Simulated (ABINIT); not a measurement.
A self-consistent single point of a (001) slab of KBr (cut from a parent of space group no. 225; 4 atoms in the cell) with ABINIT

Level of theory: PBE, norm-conserving pseudopotentials (PseudoDojo nc-sr-05 PBE standard) (plane waves; ABINIT).

Input as run:

```
# KBr, PseudoDojo nc-sr-05 PBE standard
pp_dirpath "./"
pseudos "Br.upf, K.upf"
acell 8.7750755405 12.4098308403 32.6610720263
rprim
         1.0000000000    0.0000000000    0.0000000000
        -0.7071067812    0.7071067812    0.0000000000
         0.0000000000    0.0000000000    1.0000000000
natom 4
ntypat 2
znucl 35 19
typat 1 1 2 2
xred
         0.0000000000    0.5000000000    0.5949890000
         0.0000000000    0.0000000000    0.4050110000
         0.0000000000    0.0000000000    0.5949890000
         0.0000000000    0.5000000000    0.4050110000
ecut 37
occopt 3
tsmear 0.00036749
nband 22
kptopt 1
ngkpt 3 3 1
nshiftk 1
shiftk 0 0 0
nstep 80
toldfe 1.0e-09
diemac 20
prtwf 0
prtden 0
```

Output, abridged:

```
 Symmetries : space group P4/n m m (#129); Bravais tP (primitive tetrag.)

 -outvars: echo values of preprocessed input variables --------
            acell      8.7750755405E+00  1.2409830840E+01  3.2661072026E+01 Bohr
           diemac      2.00000000E+01
             ecut      3.70000000E+01 Hartree
              ixc     -101130
         kptrlatt        3    0    0      0    3    0      0    0    1
          kptrlen      2.63252266E+01
            natom           4
            nband          22
            ngfft          50     100     180
             nkpt           3
            nstep          80
             nsym          16
           ntypat           2
           occopt           3
            rprim      1.0000000000E+00  0.0000000000E+00  0.0000000000E+00
                      -7.0710678120E-01  7.0710678120E-01  0.0000000000E+00
                       0.0000000000E+00  0.0000000000E+00  1.0000000000E+00
          spgroup         129
           toldfe      1.00000000E-09 Hartree
           tsmear      3.67490000E-04 Hartree
            typat      1  1  2  2
             xred      0.0000000000E+00  5.0000000000E-01  5.9498900000E-01
                       0.0000000000E+00  0.0000000000E+00  4.0501100000E-01
                       0.0000000000E+00  0.0000000000E+00  5.9498900000E-01
                       0.0000000000E+00  5.0000000000E-01  4.0501100000E-01
            znucl       35.00000   19.00000

== DATASET  1 ==================================================================

 Real(R)+Recip(G) space primitive vectors, cartesian coordinates (Bohr,Bohr^-1):
 R(1)=  8.7750755  0.0000000  0.0000000  G(1)=  0.1139591  0.1139591  0.0000000
 R(2)= -8.7750755  8.7750755  0.0000000  G(2)=  0.0000000  0.1139591  0.0000000
 R(3)=  0.0000000  0.0000000 32.6610720  G(3)=  0.0000000  0.0000000  0.0306175
 Unit cell volume ucvol=  2.5149663E+03 bohr^3
 Angles (23,13,12)=  9.00000000E+01  9.00000000E+01  1.35000000E+02 degrees

 getcut: wavevector=  0.0000  0.0000  0.0000  ngfft=  50 100 180
         ecut(hartree)=     37.000   => boxcut(ratio)=   2.01269

12 -101130 2 -1 1098                          pspcod,pspxc,lmax,lloc,mmax
     nproj     2     2     2

12 -101130 2 -1 2222                          pspcod,pspxc,lmax,lloc,mmax
     nproj     2     2     2

   1.28463493E+03                                ecore*ucvol(ha*bohr**3)

_setup2: Arith. and geom. avg. npw (full set) are   27016.556   27016.516

--- !BeginCycle
solver: {iscf: 7, nstep: 80, nline: 4, wfoptalg: 0, }
tolerances: {toldfe: 1.00E-09, }
...

     iter   Etot(hartree)      deltaE(h)  residm     vres2
 ETOT  1  -91.719757911174    -9.172E+01 8.215E-02 3.423E+03
 ETOT  2  -91.822636800019    -1.029E-01 2.517E-03 1.187E+03
 ETOT  3  -91.824697841112    -2.061E-03 5.788E-04 8.633E+02
 ETOT  4  -91.825472006021    -7.742E-04 1.351E-04 5.936E+02
 ETOT  5  -91.825950339361    -4.783E-04 2.886E-04 3.804E+02
 ETOT  6  -91.826093402884    -1.431E-04 6.403E-04 2.909E+02
   [... 39 lines left out ...]
 ETOT 46  -91.826356084796    -1.220E-08 2.358E-08 4.979E-02
 ETOT 47  -91.826356095672    -1.088E-08 3.040E-08 3.501E-02
 ETOT 48  -91.826356113707    -1.803E-08 2.767E-08 8.147E-03
 ETOT 49  -91.826356114677    -9.700E-10 5.532E-08 1.177E-02
 ETOT 50  -91.826356114815    -1.383E-10 1.677E-08 9.129E-03

 At SCF step   50, etot is converged :
  for the second time, diff in etot=  1.383E-10 < toldfe=  1.000E-09

 Cartesian components of stress tensor (hartree/bohr^3)
  sigma(1 1)= -1.77502994E-06  sigma(3 2)=  0.00000000E+00
  sigma(2 2)= -1.77502995E-06  sigma(3 1)=  0.00000000E+00
  sigma(3 3)= -3.21892311E-06  sigma(2 1)=  5.07110660E-15

 ----iterations are completed or convergence reached----

 reduced coordinates (array xred) for    4 atoms
       0.000000000000      0.500000000000      0.594989000000
       0.000000000000      0.000000000000      0.405011000000
       0.000000000000      0.000000000000      0.594989000000
       0.000000000000      0.500000000000      0.405011000000
 cartesian forces (eV/Angstrom) at end:
    1     -0.00000000000000    -0.00000000000000     0.09676676001952
    2     -0.00000000000000    -0.00000000000000    -0.09676676001952
    3     -0.00000000000000    -0.00000000000000    -0.02913025704151
    4     -0.00000000000000    -0.00000000000000     0.02913025704151
 frms,max,avg= 4.1256066E-02 9.6766760E-02   0.000E+00  0.000E+00  0.000E+00 e/A
 length scales=  8.775075540500 12.409830840300 32.661072026300 bohr
              =  4.643569979688  6.566999643144 17.283494924434 angstroms
 Fermi (or HOMO) energy (hartree) =   0.00198   Average Vxc (hartree)=  -0.12541
 Eigenvalues (hartree) for nkpt=   3  k points:
 kpt#   1, nband= 22, wtk=  0.11111, kpt=  0.0000  0.0000  0.0000 (reduced coord)
  -1.16093   -1.16079   -0.58012   -0.57814   -0.55495   -0.55382   -0.55382   -0.55334
  -0.55315   -0.55315   -0.15260   -0.13792   -0.13661   -0.13661   -0.13109   -0.13109
   0.02993    0.05633    0.08321    0.09362    0.11942    0.12377
      occupation numbers for kpt#   1
   2.00000    2.00000    2.00000    2.00000    2.00000    2.00000    2.00000    2.00000
   2.00000    2.00000    2.00000    2.00000    2.00000    2.00000    2.00000    2.00000
   0.00000    0.00000    0.00000    0.00000    0.00000    0.00000
 prteigrs : prtvol=0 or 1, do not print more k-points.

--- !EnergyTerms
comment             : Components of total free energy in Hartree
kinetic             :  2.93861271223538E+01
hartree             :  1.14577486066258E+02
xc                  : -2.32381050715646E+01
Ewald energy        :  4.15914118972557E+01
psp_core            :  5.10796087963260E-01
local_psp           : -2.67434138939529E+02
non_local_psp       :  1.27800667224477E+01
internal            : -9.18263561148151E+01
'-kT*entropy'       :  5.01752726589768E-16
total_energy        : -9.18263561148151E+01
total_energy_eV     : -2.49872222470529E+03
band_energy         : -1.53491970055660E+01
...

-Cartesian components of stress tensor (GPa)         [Pressure=  6.6383E-02 GPa]
- sigma(1 1)= -5.22231751E-02  sigma(3 2)=  0.00000000E+00
- sigma(2 2)= -5.22231754E-02  sigma(3 1)=  0.00000000E+00
- sigma(3 3)= -9.47039715E-02  sigma(2 1)=  1.49197082E-10

 Calculation completed.
```

The run converged in 50 iterations.

The starting cell has typed, rounded lattice constants, without a prior relaxation at this level. The slab is cut from that crystal, and its faces are unrelaxed. Its lattice was rescaled by up to half a per cent. Spin polarisation is off, though cut faces can carry moments; a gap of a slab can lie between surface states.

Cost on one core of a shared machine: roughly 3 min.
